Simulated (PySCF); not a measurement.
Gas-phase reaction: 2 BF3.NH3 ⇌ BH3 + N2 + 3 HF + BF3

Computed with PySCF and rigid-rotor harmonic-oscillator thermochemistry at 1 bar. † marks an energy on the PBE0/def2-TZVP geometry and frequencies; other levels use their own. MP2 freezes the core. 6-31G* has spherical d functions here. All species are closed-shell singlets. Adducts (BF3.NH3) have no counterpoise correction, and HF, PBE, BLYP, B3LYP and PBE0 lack dispersion. BF3.NH3: computed as isolated molecules; such fragments, hydroxides, amides, oligomers or adducts are transient or little studied in the gas. MP2 isn't extrapolated to the basis-set limit; its ΔH°(298 K) is 727.5 kJ in def2-SVP and 674.0 kJ in def2-TZVPP. The harmonic model lacks anharmonicity and excited electronic states, which grow with temperature; levels with a mode under 35 cm⁻¹ are left out. Internal rotation in BF3.NH3 is treated as a harmonic vibration of one conformer, which makes the entropy rough.

| level | ΔE electronic, kJ | ΔH°(298 K), kJ | ΔS°(298 K), J/K | ΔG°(1400 K), kJ |
|---|---|---|---|---|
| HF/6-31G* | 760 | 689 | 558 | -94 |
| MP2/def2-SVP† | 790 | 727 | 554 | -45 |
| PBE/def2-TZVP† | 768 | 705 | 554 | -68 |
| PBE0/def2-TZVP | 794 | 731 | 554 | -42 |
| r2SCAN/def2-TZVP† | 811 | 748 | 554 | -24 |
ΔH° is lowest at HF/6-31G* and highest at r2SCAN/def2-TZVP†. No reference value is set beside these.
